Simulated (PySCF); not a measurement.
Gas-phase reaction: 2 GeH2 + 2 H ⇌ Ge2H6

Method: PySCF energies plus ideal-gas RRHO corrections (1 bar). † marks an energy on the PBE0/def2-TZVP geometry and frequencies; other levels use their own. MP2 freezes the core. Open shells (unrestricted): H (multiplicity 2); the rest are closed-shell singlets. Ge: all electrons, no relativistic terms. GeH2: computed as isolated molecules; such fragments, hydroxides, amides, oligomers or adducts are transient or little studied in the gas. MP2 isn't extrapolated to the basis-set limit.

BLYP/def2-TZVP† gives ΔH°(298 K) = -728 kJ.

Question: What do LDA/def2-TZVP†, PBE0/def2-TZVP, MP2/def2-SVP† give?

Answer: LDA/def2-TZVP†: -887 kJ; PBE0/def2-TZVP: -790 kJ; MP2/def2-SVP†: -778 kJ. For scale, ΔH°(298 K) is -728 kJ at this level, -779 kJ at ωB97M-V/def2-TZVP†, and runs from -887 to -647 kJ over the 19 levels computed.
